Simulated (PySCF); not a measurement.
BHN, SMILES [B]=N (connectivity only; charge and spin as stated), charge +1, multiplicity 1. The structure is a stationary point at ωB97X-D3(BJ)/def2-TZVPD. The multiplicity is an assumed one; other spin states were not compared. The isomer is the one that the SMILES or the coordinates give; other isomers of the formula were not compared.

TDDFT-M06-2X/def2-TZVPD (PySCF) puts the lowest singlet excitations at 0.28, 0.28, 6.68, 7.45, 7.61, 7.61 eV.

Task: What are the lowest excitation roots from ADC(2)/aug-cc-pVDZ in PySCF? (An estimate is asked for; the answer gives what the named calculation found.)

Result: 0.12, 0.12, 6.48, 7.93, 8.20, 8.20 eV. S1 differs by -0.15 eV (second minus first; roots are paired by order, and the bases may differ).
